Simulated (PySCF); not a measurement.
C₂H₁₁FSi₃, SMILES F[C@@H]([SiH3])[SiH2]C[SiH3].

Geometry optimised at B3LYP-D3(BJ)/def2-SVP. The structure was generated by enumeration; whether it is a known compound was not checked. Other conformers were not sampled.

Computed with B3LYP-D3(BJ)/def2-SVP run with PySCF.

Frequencies are harmonic and unscaled.

### Question
Estimate the vibrational spectrum. (The exact figures need the calculation; the answer reports its results.)

### Answer

| mode | ν (cm⁻¹) | IR (km/mol) | moving atoms (share of kinetic energy) |
|---|---|---|---|
| 1 | 36 | 0.7 | H 43 %, Si 33 %, C 23 % |
| 2 | 49 | 0.1 | Si 42 %, H 37 %, F 12 %, C 8 % |
| 3 | 82 | 1.3 | Si 54 %, F 20 %, H 19 % |
| 4 | 124 | 0.3 | H 84 %, C 14 % |
| 5 | 141 | 0.1 | H 50 %, Si 35 %, F 9 % |
| 6 | 157 | 0.4 | H 55 %, Si 30 %, C 11 % |
| 7 | 224 | 1.6 | Si 46 %, H 25 %, C 21 % |
| 8 | 238 | 7.2 | F 51 %, Si 24 %, H 17 % |
| 9 | 281 | 3.9 | F 41 %, C 28 %, H 19 %, Si 12 % |
| 10 | 453 | 3.7 | H 93 % |
| 11 | 502 | 2.4 | H 46 %, Si 37 %, C 14 % |
| 12 | 536 | 2.2 | H 82 %, Si 13 % |
| 13 | 562 | 0.6 | H 54 %, Si 31 %, C 14 % |
| 14 | 602 | 7.3 | H 80 %, Si 12 % |
| 15 | 630 | 10.2 | H 78 %, Si 13 % |
| 16 | 712 | 61.8 | H 44 %, C 35 %, Si 19 % |
| 17 | 761 | 70.2 | C 42 %, H 35 %, Si 23 % |
| 18 | 779 | 71.0 | H 52 %, C 35 %, Si 13 % |
| 19 | 821 | 155.0 | H 45 %, C 35 %, Si 19 % |
| 20 | 836 | 52.0 | H 67 %, C 26 % |
| 21 | 848 | 167.8 | H 76 %, C 19 % |
| 22 | 926 | 224.5 | H 87 %, Si 10 % |
| 23 | 937 | 115.1 | H 90 % |
| 24 | 948 | 59.6 | H 96 % |
| 25 | 951 | 20.2 | H 93 % |
| 26 | 955 | 80.5 | H 95 % |
| 27 | 958 | 122.3 | H 91 % |
| 28 | 959 | 40.3 | H 97 % |
| 29 | 1015 | 57.4 | C 48 %, F 30 %, H 20 % |
| 30 | 1031 | 1.8 | H 95 % |
| 31 | 1080 | 25.2 | H 69 %, C 28 % |
| 32 | 1086 | 113.3 | H 63 %, C 33 % |
| 33 | 1282 | 1.8 | H 86 %, C 12 % |
| 34 | 1383 | 4.2 | H 92 % |
| 35 | 2217 | 37.3 | H 97 % |
| 36 | 2218 | 159.7 | H 98 % |
| 37 | 2221 | 37.7 | H 97 % |
| 38 | 2222 | 35.2 | H 96 % |
| 39 | 2228 | 171.1 | H 98 % |
| 40 | 2230 | 97.8 | H 96 % |
| 41 | 2237 | 96.6 | H 97 % |
| 42 | 2241 | 143.4 | H 96 % |
| 43 | 3017 | 10.4 | H 92 % |
| 44 | 3034 | 1.6 | H 95 % |
| 45 | 3092 | 0.8 | H 91 %, C 9 % |
